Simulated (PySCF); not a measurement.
PySCF job for FSi, SMILES F[Si] (connectivity only; charge and spin as stated), charge +1, multiplicity 1, ADC(2)/aug-cc-pVDZ. Geometry: B3LYP-D3(BJ)/def2-TZVPD.

```python
import numpy as np
from pyscf import gto, scf, dft, adc

mol = gto.M(
    atom='''
    Si    0.00000000    0.00000000   -0.60358679
    F     0.00000000    0.00000000    0.93891279
    ''',
    basis='aug-cc-pVDZ',
    charge=1,
    spin=0,
    max_memory=1600,
    verbose=4,
)
mf = scf.RHF(mol)
mf.conv_tol = 1e-10
mf.max_cycle = 100
mf.kernel()
res = {}
for kind, nroots in (('ee', 6), ('ip', 6), ('ea', 2)):
    a = adc.ADC(mf).density_fit('aug-cc-pvdz-ri')
    a.method, a.method_type = 'adc(2)', kind
    e, v, p, x = a.kernel(nroots=nroots)
    res[kind] = (e * 27.211386245988, p)
for kind, (e, p) in res.items():
    print(kind, 'energies / eV', np.round(e, 3), 'strengths', np.round(p, 4))
```

Output:

```
PySCF version 2.14.0

[INPUT] verbose = 4
[INPUT] num. atoms = 2
[INPUT] num. electrons = 22
[INPUT] charge = 1
[INPUT] spin (= nelec alpha-beta = 2S) = 0
[INPUT] symmetry False subgroup None
[INPUT] Mole.unit = angstrom
[INPUT] Symbol           X                Y                Z      unit          X                Y                Z       unit  Magmom
[INPUT]  1 Si     0.000000000000   0.000000000000  -0.603586790000 AA    0.000000000000   0.000000000000  -1.140613725505 Bohr   0.0
[INPUT]  2 F      0.000000000000   0.000000000000   0.938912790000 AA    0.000000000000   0.000000000000   1.774288027951 Bohr   0.0

nuclear repulsion = 43.2261567137153
number of shells = 16
number of NR pGTOs = 85
number of NR cGTOs = 50
basis = aug-cc-pVDZ
ecp = {}


[settings echo left out]
init E= -388.302235492142
  HOMO = -0.387628743357331  LUMO = -0.0357436580657515  gap/eV = 9.57528
cycle= 1 E= -388.056316732078  delta_E= 0.246  |g|= 0.458  |ddm|= 1.34
  HOMO = -0.783218144733477  LUMO = -0.278995636840606  gap/eV = 13.72059
cycle= 2 E= -388.099733858083  delta_E= -0.0434  |g|= 0.287  |ddm|= 0.633
  HOMO = -0.773898140330095  LUMO = -0.255417746323139  gap/eV = 14.10857
cycle= 3 E= -388.112922031525  delta_E= -0.0132  |g|= 0.0413  |ddm|= 0.172
  HOMO = -0.760594723264651  LUMO = -0.241112595837006  gap/eV = 14.13583
cycle= 4 E= -388.113376237918  delta_E= -0.000454  |g|= 0.00681  |ddm|= 0.0514
  HOMO = -0.759662015871604  LUMO = -0.240058527056414  gap/eV = 14.13913
cycle= 5 E= -388.113401028879  delta_E= -2.48e-05  |g|= 0.00184  |ddm|= 0.0157
  HOMO = -0.7596968795047  LUMO = -0.240214112554201  gap/eV = 14.13585
cycle= 6 E= -388.113402752799  delta_E= -1.72e-06  |g|= 0.000375  |ddm|= 0.00539
  HOMO = -0.759685490509523  LUMO = -0.240230945337144  gap/eV = 14.13508
cycle= 7 E= -388.11340285638  delta_E= -1.04e-07  |g|= 7.97e-05  |ddm|= 0.00146
  HOMO = -0.759673747076514  LUMO = -0.240231222020946  gap/eV = 14.13475
cycle= 8 E= -388.113402860313  delta_E= -3.93e-09  |g|= 8.98e-06  |ddm|= 0.000224
  HOMO = -0.759672871096707  LUMO = -0.240230538189625  gap/eV = 14.13475
cycle= 9 E= -388.113402860347  delta_E= -3.39e-11  |g|= 7.91e-07  |ddm|= 2.55e-05
  HOMO = -0.759672939201383  LUMO = -0.240230599771189  gap/eV = 14.13475
Extra cycle  E= -388.113402860348  delta_E= -1.14e-12  |g|= 2.51e-07  |ddm|= 1.68e-06
converged SCF energy = -388.113402860348

******** <class 'pyscf.adc.radc.RADC'> ********
******** ADC Orbital Information ********
Number of Frozen Occupied Orbitals: 0
Number of Frozen Virtual Orbitals: 0
Number of Active Occupied Orbitals: 11
Number of Active Virtual Orbitals: 39
*****************************************
******** <class 'pyscf.df.df.DF'> ********
auxbasis = aug-cc-pvdz-ri
Reference correlation energy (doubles): -0.27437238
MP2 correlation energy of reference state (a.u.) = -0.27437238

******** <class 'pyscf.adc.radc_ee.RADCEE'> ********
max_space = 12
max_cycle = 50
conv_tol = 1e-08

*************************************************************
        ADC calculation summary (singlet states only)
*************************************************************
adc(2) root 0  |  Energy (Eh) =   0.2676940522  |  Energy (eV) =   7.28432619  |  Osc. strength = 0.20370888  |  conv = True
adc(2) root 1  |  Energy (Eh) =   0.2676940522  |  Energy (eV) =   7.28432619  |  Osc. strength = 0.20370888  |  conv = True
adc(2) root 2  |  Energy (Eh) =   0.3260774338  |  Energy (eV) =   8.87301892  |  Osc. strength = 0.00000000  |  conv = True
adc(2) root 3  |  Energy (Eh) =   0.3274255761  |  Energy (eV) =   8.90970375  |  Osc. strength = 0.00000000  |  conv = True
adc(2) root 4  |  Energy (Eh) =   0.3444726193  |  Energy (eV) =   9.37357742  |  Osc. strength = 0.04738937  |  conv = True
adc(2) root 5  |  Energy (Eh) =   0.4062454446  |  Energy (eV) =  11.05450161  |  Osc. strength = 0.88659218  |  conv = True

******** <class 'pyscf.adc.radc.RADC'> ********
******** ADC Orbital Information ********
Number of Frozen Occupied Orbitals: 0
Number of Frozen Virtual Orbitals: 0
Number of Active Occupied Orbitals: 11
Number of Active Virtual Orbitals: 39
*****************************************
******** <class 'pyscf.df.df.DF'> ********
auxbasis = aug-cc-pvdz-ri
Reference correlation energy (doubles): -0.27437238
MP2 correlation energy of reference state (a.u.) = -0.27437238

******** <class 'pyscf.adc.radc_ip.RADCIP'> ********
max_space = 12
max_cycle = 50
conv_tol = 1e-08

*************************************************************
        ADC calculation summary (doublet states only)
*************************************************************
adc(2) root 0  |  Energy (Eh) =   0.7514822761  |  Energy (eV) =  20.44887430  |  Spec. factor = 1.87630958  |  conv = True
adc(2) root 1  |  Energy (Eh) =   0.8269420016  |  Energy (eV) =  22.50223802  |  Spec. factor = 1.73351309  |  conv = True
adc(2) root 2  |  Energy (Eh) =   0.8269420016  |  Energy (eV) =  22.50223802  |  Spec. factor = 1.73351309  |  conv = True
adc(2) root 3  |  Energy (Eh) =   0.9340534523  |  Energy (eV) =  25.41688905  |  Spec. factor = 1.75418364  |  conv = True
adc(2) root 4  |  Energy (Eh) =   1.2792066286  |  Energy (eV) =  34.80898537  |  Spec. factor = 0.01027258  |  conv = True
adc(2) root 5  |  Energy (Eh) =   1.2792066286  |  Energy (eV) =  34.80898537  |  Spec. factor = 0.01027258  |  conv = True

******** <class 'pyscf.adc.radc.RADC'> ********
******** ADC Orbital Information ********
Number of Frozen Occupied Orbitals: 0
Number of Frozen Virtual Orbitals: 0
Number of Active Occupied Orbitals: 11
Number of Active Virtual Orbitals: 39
*****************************************
******** <class 'pyscf.df.df.DF'> ********
auxbasis = aug-cc-pvdz-ri
Reference correlation energy (doubles): -0.27437238
MP2 correlation energy of reference state (a.u.) = -0.27437238

******** <class 'pyscf.adc.radc_ea.RADCEA'> ********
max_space = 12
max_cycle = 50
conv_tol = 1e-08

*************************************************************
        ADC calculation summary (doublet states only)
*************************************************************
adc(2) root 0  |  Energy (Eh) =  -0.2628371493  |  Energy (eV) =  -7.15216313  |  Spec. factor = 1.92020301  |  conv = True
adc(2) root 1  |  Energy (Eh) =  -0.2628371493  |  Energy (eV) =  -7.15216313  |  Spec. factor = 1.92020301  |  conv = True
ee energies / eV [ 7.284  7.284  8.873  8.91   9.374 11.055] strengths [0.2037 0.2037 0.     0.     0.0474 0.8866]
ip energies / eV [20.449 22.502 22.502 25.417 34.809 34.809] strengths [1.8763 1.7335 1.7335 1.7542 0.0103 0.0103]
ea energies / eV [-7.152 -7.152] strengths [1.9202 1.9202]
```

Self-consistency was reached.
